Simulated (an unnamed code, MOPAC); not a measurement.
Gas-phase reaction in SMILES: FC(F)[CH2] → C[C](F)F

Wanted: isomerisation energy (enthalpy at 298 K), in kcal/mol. Set-up: spin-orbit terms left out; valence correlation only; non-relativistic; open shells spin-unrestricted; six Cartesian d functions in 6-31G* and its kin unless marked 5d; no dispersion term unless named. CBS marks a two-point X^-3 extrapolation of the correlation energy; Hartree-Fock from the larger set (for Q and 5 zeta extrapolated as (X+1)exp(-9√X)). First-principles rows: single points at B3LYP-D3(BJ) geometries (unnamed code), with unscaled harmonic terms from B3LYP/6-31G* (unnamed code) at its own minima. Semi-empirical rows: MOPAC heats of formation at their own minima for 298 K.

```tsv
species	coefficient	E at PBE/6-31G* (unnamed code), Eh	E at PBE/def2-TZVPD (unnamed code), Eh	H(298 K) - E, kcal/mol	heat of formation at MNDO (MOPAC), kcal/mol
[CH2]C(F)F	-1	-277.32657	-277.46322	32.24	-81.49
C[C](F)F	+1	-277.34083	-277.47510	33.13	-97.80
```

Coupled cluster (unnamed code) is a level with limits of its own, used here on species with T1 under 0.025 (0.045 for open shells) and stable references: CCSD(T)/CBS(cc-pVQZ,cc-pV5Z). Value to compare with, CCSD(T)/CBS(cc-pVQZ,cc-pV5Z) (unnamed code): -3.8 kcal/mol. 1 Eh = 627.5095 kcal/mol.

Question: Compute it at each level from the table, and compare with CCSD(T)/CBS(cc-pVQZ,cc-pV5Z) (unnamed code).

Answer: 
- PBE/6-31G*: the sum of coefficient times E is -0.01426 Eh, or -8.95 kcal/mol; the thermal terms add 0.89. Result: -8.1 kcal/mol. Its difference against CCSD(T)/CBS(cc-pVQZ,cc-pV5Z) (unnamed code) is -4.3 kcal/mol.
- PBE/def2-TZVPD: the sum of coefficient times E is -0.01188 Eh, or -7.45 kcal/mol; the thermal terms add 0.89. Result: -6.6 kcal/mol. Its difference against CCSD(T)/CBS(cc-pVQZ,cc-pV5Z) (unnamed code) is -2.8 kcal/mol.
- MNDO: the sum of coefficient times heat of formation is -16.31 kcal/mol; it needs no thermal term. Its difference against CCSD(T)/CBS(cc-pVQZ,cc-pV5Z) (unnamed code) is -12.5 kcal/mol.
